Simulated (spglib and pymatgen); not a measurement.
**Mo₂P₂O₁₁ structure problem**

Space group P2₁/m (No. 11); a = 7.470 Å, b = 6.345 Å, c = 9.019 Å, α = 90.00°, β = 105.04°, γ = 90.00°

```json
[
 {"atom": "Mo", "site": "2e", "symmetry": "m", "x": "0.1774", "y": "0.2500", "z": "0.8521"},
 {"atom": "Mo", "site": "2e", "symmetry": "m", "x": "0.3952", "y": "0.2500", "z": "0.2881"},
 {"atom": "P", "site": "2e", "symmetry": "m", "x": "0.9311", "y": "0.2500", "z": "0.1171"},
 {"atom": "P", "site": "2e", "symmetry": "m", "x": "0.5115", "y": "0.2500", "z": "0.6689"},
 {"atom": "O", "site": "2e", "symmetry": "m", "x": "0.0341", "y": "0.2500", "z": "0.6788"},
 {"atom": "O", "site": "4f", "symmetry": "1", "x": "0.8069", "y": "0.0546", "z": "0.1155"},
 {"atom": "O", "site": "2e", "symmetry": "m", "x": "0.0970", "y": "0.2500", "z": "0.2511"},
 {"atom": "O", "site": "2e", "symmetry": "m", "x": "0.0190", "y": "0.7500", "z": "0.0390"},
 {"atom": "O", "site": "2e", "symmetry": "m", "x": "0.4056", "y": "0.2500", "z": "0.7984"},
 {"atom": "O", "site": "2e", "symmetry": "m", "x": "0.6270", "y": "0.2500", "z": "0.3479"},
 {"atom": "O", "site": "2e", "symmetry": "m", "x": "0.3709", "y": "0.2500", "z": "0.5160"},
 {"atom": "O", "site": "4f", "symmetry": "1", "x": "0.3622", "y": "0.5578", "z": "0.3027"},
 {"atom": "O", "site": "2e", "symmetry": "m", "x": "0.3564", "y": "0.2500", "z": "0.0889"}
]
```

Question: Which lines does a powder of this crystal give with Co Kα radiation (λ = 1.79026 Å)?

Answer: Simulated powder pattern, Co Kα, λ = 1.79026 Å (kinematic, ideal powder, no thermal factors, no anomalous dispersion; the 30 strongest lines at most, above 1 %, up to 2θ = 90°):

```tsv
2θ (°)	I/Imax (%)	hkl
11.80	34	(001)
14.26	15	(100)
15.99	41	(-1 0 1)
20.80	49	(101)
21.66	100	(110)
22.85	30	(-1 1 1)
23.72	49	(002)
28.09	70	(-2 0 1)
29.38	14	(-1 1 2)
30.88	54	(102)
32.78	88	(020)
33.98	14	(201)
35.03	41	(-1 0 3)
38.83	8.9	(-1 1 3)
39.14	12	(121)
40.86	13	(022)
43.70	12	(-2 2 1)
45.44	20	(-3 1 1)
45.65	9.5	(122)
47.32	13	(-3 1 2)
48.54	9.7	(301)+(004)
48.73	9.7	(-1 2 3)
51.52	9.1	(014)+(311)
52.34	19	(130)
54.67	9.0	(104)
57.06	8.8	(-3 0 4)
58.08	9.1	(-4 0 2)
59.52	10	(-1 0 5)+(400)
67.47	12	(-3 3 1)
68.71	13	(040)
```

Structure: Materials Project mp-504196, relaxed with DFT. Analysis: spglib and pymatgen, 0.01 Å.
